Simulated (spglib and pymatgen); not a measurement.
Here is the system:

```
Zr5SiSn3
1.0
    8.68055     0.00000     0.00000
   -4.34028     7.51758     0.00000
    0.00000     0.00000     5.87476
Zr Si Sn
10 2 6
Direct
  0.33333   0.66667   0.50000
  0.66667   0.33333   0.50000
  0.66667   0.33333   0.00000
  0.33333   0.66667   0.00000
  0.74247   0.00000   0.25000
  0.25753   0.00000   0.75000
  0.74247   0.74247   0.75000
  0.25753   0.25753   0.25000
  0.00000   0.74247   0.25000
  0.00000   0.25753   0.75000
  0.00000   0.00000   0.50000
  0.00000   0.00000   0.00000
  0.39491   0.00000   0.25000
  0.60509   0.00000   0.75000
  0.39491   0.39491   0.75000
  0.60509   0.60509   0.25000
  0.00000   0.39491   0.25000
  0.00000   0.60509   0.75000
```

Reduce this cell to its standard setting and name the space group.

Hexagonal, point group 6/mmm, Pearson symbol hP18; the primitive cell holds 18 atoms. Sites, in one of the equivalent choices of origin:

Space group P6₃/mcm (No. 193); a = b = 8.6806 Å, c = 5.8748 Å, α = β = 90.00°, γ = 120.00°

| atom | site | symmetry | x | y | z |
|---|---|---|---|---|---|
| Zr | 4d | 3.2 | 0.3333 | 0.6667 | 0.0000 |
| Zr | 6g | m2m | 0.2575 | 0.2575 | 0.2500 |
| Si | 2b | -3.m | 0.0000 | 0.0000 | 0.0000 |
| Sn | 6g | m2m | 0.6051 | 0.6051 | 0.2500 |

The structure is the DFT-relaxed one (GGA, GGA+U or r2SCAN) of Materials Project entry mp-1106020. By spglib and pymatgen, symprec 0.01 Å.
